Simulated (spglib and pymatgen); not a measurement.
RbGd₂Cl₇: a form to analyse

RbGd$_{2}$Cl$_{7}$: orthorhombic, a = 13.1006 Å, b = 7.0245 Å, c = 12.7962 Å, α = 90.00°, β = 90.00°, γ = 90.00°.

Task: Compute d for (310) and (112) and their interplanar angle.

Result: d(310) = 3.709 Å, d(112) = 4.449 Å, angle between normals 51.5°; both lie in the zone [1 -3 1].

Task: Compute d for (-1 3 2) and (0 3 -1) and their interplanar angle.

Result: d(-1 3 2) = 2.169 Å, d(0 3 -1) = 2.303 Å, angle between normals 31.8°; both lie in the zone [-9 -1 -3].

Task: Compute d for (223) and (131) and their interplanar angle.

Result: d(223) = 2.505 Å, d(131) = 2.268 Å, angle between normals 30.5°; both lie in the zone [-7 1 4].

Structure: Materials Project mp-1209362, relaxed with DFT. By spglib and pymatgen, symprec 0.01 Å.
